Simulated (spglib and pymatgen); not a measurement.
```cif
data_Al2Fe2S14Tb6
_chemical_formula_sum 'Tb6 Al2 Fe2 S14'
_space_group_name_H-M_alt 'P63'
_space_group_IT_number 173
_space_group_name_Hall 'P 6c'
_cell_length_a 9.88187
_cell_length_b 9.88187
_cell_length_c 5.82704
_cell_angle_alpha 90.000
_cell_angle_beta 90.000
_cell_angle_gamma 120.000
loop_
_atom_site_label
_atom_site_type_symbol
_atom_site_symmetry_multiplicity
_atom_site_Wyckoff_symbol
_atom_site_fract_x
_atom_site_fract_y
_atom_site_fract_z
_atom_site_occupancy
Tb1 Tb 6 c 0.37207 0.13214 0.23281 1
Al1 Al 2 b 0.33333 0.66667 0.15334 1
Fe1 Fe 2 a 0.00000 0.00000 0.49522 1
S1 S 2 b 0.66667 0.33333 0.03209 1
S2 S 6 c 0.58525 0.09697 0.49483 1
S3 S 6 c 0.15320 0.23965 0.25581 1
```

Q: What layers does a cut along (110) meet, and what is the surface unit cell?

A: Surface mesh 5.827 Å × 17.116 Å, angle 90.0°, area 99.74 Å². The stacking repeats (up to a lateral shift) every 4.941 Å. Layers (atoms within 0.1 Å grouped), per mesh:

```csv
layer,height (Å),atoms,gap to next (Å)
1,0.02,S2,0.34
2,0.36,Tb S2,0.54
3,0.90,Tb2,0.54
4,1.44,S2 Tb,0.34
5,1.78,S2,1.06
6,2.84,Tb,0.19
7,3.02,S2,0.35
8,3.37,Al2 S2 Fe2,0.35
9,3.72,S2,0.19
10,3.90,Tb,1.06
```

Structure: Materials Project mp-1192254, relaxed with DFT. Analysis: spglib and pymatgen, 0.01 Å.
